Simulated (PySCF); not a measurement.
Gas-phase reaction: 2 InHCl₂ + 2 H + Cl₂ + 2 NH → 2 InCl₃.NH₃

Computed with PySCF and rigid-rotor harmonic-oscillator thermochemistry at 1 bar. † marks an energy on the PBE0/def2-TZVP geometry and frequencies. MP2 and CCSD(T) freeze the core. Open shells (unrestricted): H (multiplicity 2), NH (multiplicity 3); the rest are closed-shell singlets. In: scalar-relativistic def2 core potential, no spin-orbit coupling. Adducts (InCl₃.NH₃) have no counterpoise correction, and HF, PBE, BLYP, B3LYP and PBE0 lack dispersion. InHCl₂, InCl₃.NH₃: computed as isolated molecules; such fragments, hydroxides, amides, oligomers or adducts are transient or little studied in the gas. MP2 isn't extrapolated to the basis-set limit; its ΔH°(298 K) is -1848.9 kJ in def2-SVP and -1861.2 kJ in def2-TZVPP. CCSD(T) isn't extrapolated to the basis-set limit. The harmonic model lacks anharmonicity and excited electronic states, which grow with temperature; levels with a mode under 35 cm⁻¹ are left out. Soft modes under 120 cm⁻¹ make the harmonic entropy rough for InHCl₂, InCl₃.NH₃.

ΔH° and ΔS° at 298 K: BLYP/def2-TZVP† -1702 kJ, -625 J/K; CCSD(T)/def2-SVP† -1789 kJ, -625 J/K; MP2/def2-SVP† -1849 kJ, -625 J/K; MP2/def2-TZVPP† -1861 kJ, -625 J/K; PBE/def2-TZVP† -1766 kJ, -625 J/K.

**Question.** With the heat capacities included, give log10 K (1 bar) at 600, 1000, 1200, 1800, 2000 K from BLYP/def2-TZVP†, CCSD(T)/def2-SVP†, MP2/def2-SVP†, MP2/def2-TZVPP†, PBE/def2-TZVP†.

**Answer.** 
```csv
T (K),BLYP/def2-TZVP†,CCSD(T)/def2-SVP†,MP2/def2-SVP†,MP2/def2-TZVPP†,PBE/def2-TZVP†
600,115.3,122.9,128.1,129.2,120.9
1000,55.9,60.4,63.5,64.2,59.2
1200,41.0,44.8,47.4,47.9,43.8
1800,16.3,18.8,20.6,20.9,18.2
2000,11.4,13.7,15.2,15.6,13.1
```
